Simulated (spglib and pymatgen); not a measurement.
Space group P6₃/mcm (No. 193); a = 7.550 Å, b = 7.550 Å, c = 5.199 Å, α = 90.00°, β = 90.00°, γ = 120.00°

```
atom  site  symmetry       x       y       z
----  ----  --------  ------  ------  ------
Ti      6g       m2m  0.2508  0.2508  0.7500
Ti      4d       3.2  0.3333  0.6667  0.0000
Ge      6g       m2m  0.3893  0.3893  0.2500
```

In the conventional cell, repeated periodically, the Ti atom at (0.2508, 0.2508, 0.7500) of the first cell is removed; no atom relaxes.

Q: What space group results, and how do the sites split?

A: Orthorhombic, point group mm2 (order 4, from 24), Pearson symbol oS30. Geometry alone; nothing is said of energy. Sites in one of the equivalent settings:

Space group Amm2 (No. 38); a = 5.1989 Å, b = 13.0763 Å, c = 7.5496 Å, α = 90.00°, β = 90.00°, γ = 90.00°

| atom | site | symmetry | x | y | z |
|---|---|---|---|---|---|
| Ti | 4e | m.. | 0.5000 | 0.3746 | 0.3746 |
| Ti | 4d | m.. | 0.0000 | 0.1254 | 0.1254 |
| Ti | 2a | mm2 | 0.0000 | 0.0000 | 0.7492 |
| Ti | 8f | 1 | 0.2500 | 0.3333 | 0.0000 |
| Ge | 2b | mm2 | 0.5000 | 0.5000 | 0.1107 |
| Ge | 2a | mm2 | 0.0000 | 0.0000 | 0.3893 |
| Ge | 4d | m.. | 0.0000 | 0.3053 | 0.3053 |
| Ge | 4e | m.. | 0.5000 | 0.1947 | 0.1947 |

Coordinates from mp-568151 of the Materials Project (computed, not measured). Analysis: spglib and pymatgen, 0.01 Å.
